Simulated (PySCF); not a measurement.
Gas-phase reaction: 2 SnH3Cl + 3 SnH2F2 = 4 SnH3F + SnF2 + Cl2

Method: PySCF energies plus ideal-gas RRHO corrections (1 bar). † marks an energy on the PBE0/def2-TZVP geometry and frequencies; other levels use their own. MP2 and CCSD(T) freeze the core. All species are closed-shell singlets. Sn: scalar-relativistic def2 core potential, no spin-orbit coupling. SnH3Cl, SnH2F2, SnH3F: computed as isolated molecules; such fragments, hydroxides, amides, oligomers or adducts are transient or little studied in the gas. MP2 isn't extrapolated to the basis-set limit. CCSD(T) isn't extrapolated to the basis-set limit.

```csv
level,"ΔH°(298 K), kJ"
BLYP/def2-TZVP†,233
CCSD(T)/def2-SVP†,322
HF/def2-TZVP†,334
MP2/def2-SVP†,353
MP2/def2-TZVPP†,…
PBE/def2-SVP,…
PBE/def2-TZVP†,264
PBE0/def2-SVP†,314
LDA/def2-TZVP†,…
ωB97X-V/def2-TZVP†,…
```

### Question
Complete the blanks.

### Answer

- MP2/def2-TZVPP†, ΔH°(298 K), kJ: 318
- PBE/def2-SVP, ΔH°(298 K), kJ: 285
- LDA/def2-TZVP†, ΔH°(298 K), kJ: 292
- ωB97X-V/def2-TZVP†, ΔH°(298 K), kJ: 311
